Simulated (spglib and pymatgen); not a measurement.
Space group R3c, hexagonal axes (No. 161); a = b = 5.044 Å, c = 14.145 Å, α = β = 90.00°, γ = 120.00°

```
atom  site  symmetry       x       y       z
----  ----  --------  ------  ------  ------
Ti      6a        3.  0.0000  0.0000  0.3502
V       6a        3.  0.0000  0.0000  0.1524
O      18b         1  0.3628  0.0129  0.0825
```

Q: Generate every atomic position in the conventional cell.

A: 30 atoms, in fractional coordinates:

| atom | x | y | z |
|---|---|---|---|
| Ti | 0.0000 | 0.0000 | 0.3502 |
| Ti | 0.0000 | 0.0000 | 0.8502 |
| Ti | 0.3333 | 0.6667 | 0.0169 |
| Ti | 0.3333 | 0.6667 | 0.5169 |
| Ti | 0.6667 | 0.3333 | 0.1835 |
| Ti | 0.6667 | 0.3333 | 0.6835 |
| V | 0.0000 | 0.0000 | 0.1524 |
| V | 0.0000 | 0.0000 | 0.6524 |
| V | 0.3333 | 0.6667 | 0.3191 |
| V | 0.3333 | 0.6667 | 0.8191 |
| V | 0.6667 | 0.3333 | 0.4857 |
| V | 0.6667 | 0.3333 | 0.9857 |
| O | 0.0295 | 0.3462 | 0.4158 |
| O | 0.0295 | 0.6832 | 0.9158 |
| O | 0.3168 | 0.3462 | 0.9158 |
| O | 0.3168 | 0.9705 | 0.4158 |
| O | 0.3204 | 0.0166 | 0.7492 |
| O | 0.3204 | 0.3039 | 0.2492 |
| O | 0.3628 | 0.0129 | 0.0825 |
| O | 0.3628 | 0.3499 | 0.5825 |
| O | 0.6501 | 0.0129 | 0.5825 |
| O | 0.6501 | 0.6372 | 0.0825 |
| O | 0.6538 | 0.6832 | 0.4158 |
| O | 0.6538 | 0.9705 | 0.9158 |
| O | 0.6961 | 0.0166 | 0.2492 |
| O | 0.6961 | 0.6796 | 0.7492 |
| O | 0.9834 | 0.3039 | 0.7492 |
| O | 0.9834 | 0.6796 | 0.2492 |
| O | 0.9871 | 0.3499 | 0.0825 |
| O | 0.9871 | 0.6372 | 0.5825 |

The structure is the DFT-relaxed one (GGA, GGA+U or r2SCAN) of Materials Project entry mp-1216763. (spglib and pymatgen; tolerance 0.01 Å.)
